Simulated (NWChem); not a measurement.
# CH₆F₂Si₂; SMILES F[SiH2][C@H](F)[SiH3]

```xyz
11

F     -0.8619     1.7100    -0.7457
Si     0.1954     1.3693     0.4443
C      0.6316    -0.4655     0.3832
F      1.6142    -0.6900    -0.5847
Si    -0.8329    -1.6343     0.0207
H     -0.4740     1.6665     1.7414
H      1.4132     2.1961     0.2362
H      1.0486    -0.7359     1.3745
H     -0.3673    -3.0472     0.1303
H     -1.9010    -1.3739     1.0333
H     -1.3545    -1.3815    -1.3506
```
Atoms are numbered in this order, from 1.

Results from NWChem. Medium grid unless said otherwise, to which SCAN and Minnesota functionals are sensitive. Structure relaxed at the PBE0/def2-SVP level. B3LYP is NWChem's, with the RPA form of VWN correlation. Total energies of different functionals are on different scales.

```csv
level,energy (Ha),highest occupied level (eV),orbital gap (eV),dipole (D)
B3LYP/def2-SVP,-820.0886,-8.13,8.32,1.97
PBE/def2-SVP,-819.4889,-6.88,6.34,1.79
PW91/def2-SVP,-819.9313,-6.93,6.35,1.81
BHandHLYP/def2-SVP,-819.9466,-9.78,11.13,2.20
BP86/def2-SVP,-820.0918,-6.99,6.38,1.80
r2SCAN0/def2-SVP,-819.8444,-8.65,9.18,2.11
TPSSh/def2-SVP,-820.0873,-7.62,7.63,1.92
```
